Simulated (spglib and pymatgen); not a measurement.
**FeP₄: one structure**

This cell was written in a non-standard basis with a shifted origin.

```xyz
30
Lattice="4.6076 -13.6176 0.0000 -6.0044 13.6176 6.8441 1.3967 -13.6176 -6.8441" Properties=species:S:1:pos:R:3 pbc="T T T"
Fe     0.5589    -4.4867     4.1251
Fe     1.8330   -15.7975    -5.3286
Fe     1.2573    -6.6819     0.7031
Fe     1.0120   -11.2955    -4.5162
Fe     0.3137   -13.4907    -1.0942
Fe     1.1346    -8.9887    -1.9065
P      0.9636   -12.0513     0.5867
P      2.0781   -10.5275    -0.5692
P     -3.4810     6.0901     5.9402
P      0.6074    -5.2425    -0.9778
P     -1.8729    -2.9411    -1.4227
P      2.7765   -14.2587    -3.9913
P     -1.8622    -1.4187     4.4536
P     -1.8579    -5.1662     1.3013
P     -3.6149     3.9003     3.2299
P      1.6619   -12.7349    -2.8353
P      0.1912    -7.4499    -3.2439
P     -1.8772     0.8064     1.7297
P     -0.8185    -2.9084     3.2231
P      4.8406   -23.3675    -5.8125
P     -0.9524    -0.7187     0.5128
P     -2.9165    -1.4514    -0.1921
P     -0.2540   -10.4499    -2.9092
P      2.0364    -8.2275     1.9994
P      3.2217   -17.2586    -4.3259
P     -2.5755     1.6426     5.1517
P     -0.1202    -8.2602    -0.1990
P     -0.0910    -5.9261     2.4442
P     -0.5072    -3.7187     0.1782
P     -1.1595    -6.0024    -2.1208
```

**Question.** What is the symmetry of this crystal? Give space group, standard cell and sites.

**Answer.** Monoclinic, point group 2/m, Pearson symbol mP30; the primitive cell holds 30 atoms. Sites, in one of the equivalent choices of origin:

Space group P2₁/c (No. 14); a = 4.608 Å, b = 13.618 Å, c = 6.985 Å, α = 90.00°, β = 101.53°, γ = 90.00°

```csv
atom,site,symmetry,x,y,z
Fe,4e,1,0.8578,0.3306,0.1187
Fe,2a,-1,0.0000,0.0000,0.0000
P,4e,1,0.5074,0.2193,0.0313
P,4e,1,0.0733,0.2249,0.3643
P,4e,1,0.1967,0.4465,0.2505
P,4e,1,0.3458,0.8927,0.1465
P,4e,1,0.2640,0.1130,0.1954
P,4e,1,0.3687,0.5559,0.0707
```

The structure is the DFT-relaxed one (GGA, GGA+U or r2SCAN) of Materials Project entry mp-27164. Analysis: spglib and pymatgen, 0.01 Å.
